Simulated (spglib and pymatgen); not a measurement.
## NaMnPO₄: a form to analyse

This cell was written in a non-standard basis with a shifted origin.

```
CELL_PARAMETERS angstrom
      5.03604     3.51158    -6.14734
      4.14103    -2.17875    -2.20424
     -5.39300    -3.66331    -6.51069
ATOMIC_POSITIONS crystal
  Mn 0.84112 0.23166 0.57079
  Mn 0.34112 0.73166 0.57079
  Mn 0.34112 0.23166 0.07079
  Mn 0.84112 0.73166 0.07079
  Na 0.09112 0.95446 0.92059
  Na 0.09112 0.50886 0.42059
  Na 0.59112 0.95446 0.72099
  Na 0.59112 0.50886 0.22099
  O  0.40982 0.33326 0.44919
  O  0.90982 0.49266 0.69239
  O  0.90982 0.33326 0.19239
  O  0.27242 0.13006 0.69239
  O  0.59112 0.72536 0.45059
  O  0.09112 0.72536 0.19099
  O  0.59112 0.43926 0.72369
  O  0.77242 0.97066 0.44919
  O  0.09112 0.73796 0.69099
  O  0.59112 0.02406 0.22369
  O  0.77242 0.13006 0.94919
  O  0.40982 0.49266 0.94919
  O  0.27242 0.97066 0.19239
  O  0.09112 0.02406 0.41789
  O  0.09112 0.43926 0.91789
  O  0.59112 0.73796 0.95059
  P  0.09112 0.01106 0.24679
  P  0.59112 0.01106 0.39479
  P  0.09112 0.45226 0.74679
  P  0.59112 0.45226 0.89479
```

Q: Reduce this cell to its standard setting and name the space group.

A: Orthorhombic, point group mmm, Pearson symbol oP28; the primitive cell holds 28 atoms. Sites, in one of the equivalent choices of origin:

Space group Pnma (No. 62); a = 9.214 Å, b = 6.981 Å, c = 5.172 Å, α = 90.00°, β = 90.00°, γ = 90.00°

```tsv
atom	site	symmetry	x	y	z
Na	4c	.m.	0.1502	0.2500	0.5272
Mn	4a	-1	0.0000	0.0000	0.0000
P	4c	.m.	0.3240	0.2500	0.0294
O	4c	.m.	0.1529	0.2500	0.0424
O	4c	.m.	0.1202	0.7500	0.2437
O	8d	1	0.3784	0.0687	0.1703
```

Coordinates from mp-17967 of the Materials Project (computed, not measured). (spglib and pymatgen; tolerance 0.01 Å.)
